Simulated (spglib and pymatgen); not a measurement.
Space group C2/c (No. 15); a = 25.800 Å, b = 7.927 Å, c = 12.801 Å, α = 90.00°, β = 99.43°, γ = 90.00°

```json
[
 {"atom": "Rb", "site": "8f", "symmetry": "1", "x": "0.4483", "y": "0.2563", "z": "0.0640"},
 {"atom": "Rb", "site": "8f", "symmetry": "1", "x": "0.3459", "y": "0.1834", "z": "0.3547"},
 {"atom": "Rb", "site": "8f", "symmetry": "1", "x": "0.1623", "y": "0.1842", "z": "0.3021"},
 {"atom": "Dy", "site": "4e", "symmetry": "2", "x": "0.0000", "y": "0.2072", "z": "0.2500"},
 {"atom": "Dy", "site": "4c", "symmetry": "-1", "x": "0.2500", "y": "0.2500", "z": "0.0000"},
 {"atom": "Cl", "site": "8f", "symmetry": "1", "x": "0.3286", "y": "0.0483", "z": "0.0784"},
 {"atom": "Cl", "site": "8f", "symmetry": "1", "x": "0.0608", "y": "0.4317", "z": "0.1782"},
 {"atom": "Cl", "site": "8f", "symmetry": "1", "x": "0.1769", "y": "0.0355", "z": "0.0339"},
 {"atom": "Cl", "site": "8f", "symmetry": "1", "x": "0.0607", "y": "0.0420", "z": "0.7022"},
 {"atom": "Cl", "site": "8f", "symmetry": "1", "x": "0.0569", "y": "0.2157", "z": "0.4385"},
 {"atom": "Cl", "site": "8f", "symmetry": "1", "x": "0.2499", "y": "0.3865", "z": "0.1889"}
]
```

**Question.** With the formal charges Rb +1, Dy +3, Cl -1, give the electrostatic site potentials and the Ewald energy per formula unit.

**Answer.** Ewald energy -70.94 eV per Rb3DyCl6 (-6845 kJ/mol). Potentials: Rb (8f at 0.448, 0.256, 0.064) -7.73 V, Rb (8f at 0.346, 0.183, 0.355) -8.51 V, Rb (8f at 0.162, 0.184, 0.302) -7.76 V, Dy (4e) -21.74 V, Dy (4c) -21.78 V, Cl (8f at 0.329, 0.048, 0.078) 8.76 V, Cl (8f at 0.061, 0.432, 0.178) 8.76 V, Cl (8f at 0.177, 0.036, 0.034) 8.70 V, Cl (8f at 0.061, 0.042, 0.702) 8.73 V, Cl (8f at 0.057, 0.216, 0.439) 8.37 V, Cl (8f at 0.250, 0.387, 0.189) 9.28 V (zero of potential: the cell average). This is the point-charge term alone, without repulsion, polarisation or covalency.

Structure: Materials Project mp-1209428, relaxed with DFT. Analysis: spglib and pymatgen, 0.01 Å.
